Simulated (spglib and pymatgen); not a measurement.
**ErTeAs: a form to analyse**

The cell below is in an arbitrary setting: basis, origin, orientation and order of atoms are not standard.

```cif
data_As4Er4Te4
_chemical_formula_sum 'As4 Er4 Te4'
_space_group_name_H-M_alt 'P 1'
_space_group_IT_number 1
_cell_length_a 4.03547
_cell_length_b 8.49493
_cell_length_c 9.84893
_cell_angle_alpha 90.000
_cell_angle_beta 90.000
_cell_angle_gamma 118.362
loop_
_space_group_symop_operation_xyz
  'x, y, z'
loop_
_atom_site_label
_atom_site_type_symbol
_atom_site_fract_x
_atom_site_fract_y
_atom_site_fract_z
_atom_site_occupancy
As1 As 0.19533 0.52595 0.06868 1
As2 As 0.00123 0.83185 0.56868 1
As3 As 0.69533 0.02595 0.64774 1
As4 As 0.50123 0.33185 0.14774 1
Er1 Er 0.86587 0.69649 0.26681 1
Er2 Er 0.83069 0.16131 0.94961 1
Er3 Er 0.36587 0.19649 0.44961 1
Er4 Er 0.33069 0.66131 0.76681 1
Te1 Te 0.18240 0.51302 0.45930 1
Te2 Te 0.68240 0.01302 0.25712 1
Te3 Te 0.01416 0.84478 0.95930 1
Te4 Te 0.51416 0.34478 0.75712 1
```

**Question.** What is the symmetry of this crystal? Give space group, standard cell and sites.

**Answer.** Orthorhombic, point group mmm, Pearson symbol oP12; the primitive cell holds 12 atoms. Sites, in one of the equivalent choices of origin:

Space group Pnma (No. 62); a = 7.4752 Å, b = 4.0355 Å, c = 9.8489 Å, α = β = γ = 90.00°

| atom | site | symmetry | x | y | z |
|---|---|---|---|---|---|
| Er | 4c | .m. | 0.2324 | 0.2500 | 0.3414 |
| Te | 4c | .m. | 0.0841 | 0.2500 | 0.6489 |
| As | 4c | .m. | 0.0970 | 0.2500 | 0.0395 |

Coordinates from mp-1212634 of the Materials Project (computed, not measured). Worked out with spglib and pymatgen to 0.01 Å.
